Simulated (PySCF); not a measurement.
Br3Si, SMILES Br[Si](Br)Br, multiplicity 2.

Coordinates come from a PBE-D3(BJ)/def2-SVP optimisation. The isomer is the one that the SMILES or the coordinates give; other isomers of the formula were not compared.

Level of theory: PBE-D3(BJ)/def2-SVP (PySCF).

Frequencies are harmonic and unscaled.

Modes within 1.5 cm⁻¹ of each other (mostly degenerate sets) share a row, with their intensities summed.

| mode | ν (cm⁻¹) | IR (km/mol) | moving atoms (share of kinetic energy) |
|---|---|---|---|
| 1–2 | 94 | 0.4 | Br 94 % |
| 3 | 148 | 0.6 | Br 77 %, Si 23 % |
| 4 | 328 | 9.3 | Si 67 %, Br 33 % |
| 5–6 | 452 | 243.6 | Si 81 %, Br 19 % |
